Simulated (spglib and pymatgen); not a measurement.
**Eu(MgH3)2: a form to analyse**

```
CELL_PARAMETERS angstrom
      3.72759     0.00000     0.00000
      0.00000     3.72759     0.00000
      0.00000     0.00000     7.96996
ATOMIC_POSITIONS crystal
  Eu 0.00000 0.00000 0.00000
  Mg 0.50000 0.50000 0.72633
  Mg 0.50000 0.50000 0.27367
  H  0.50000 0.00000 0.79190
  H  0.50000 0.00000 0.20810
  H  0.00000 0.50000 0.79190
  H  0.00000 0.50000 0.20810
  H  0.50000 0.50000 0.00000
  H  0.50000 0.50000 0.50000
```

Task: Give the reciprocal lattice vectors (with 2π) and the volume of the Brillouin zone.

Result: rows in 1/Å:
```
1.6856  0.0000  0.0000
0.0000  1.6856  0.0000
0.0000  0.0000  0.7884
```

Zone volume 2.240 Å⁻³.

Task: Reduce the Γ-centred 12×12×6 Monkhorst–Pack mesh by symmetry and time reversal: how many points are left?

Result: 112 of 864.

Structure: Materials Project mp-643738, relaxed with DFT. Analysis: spglib and pymatgen, 0.01 Å.
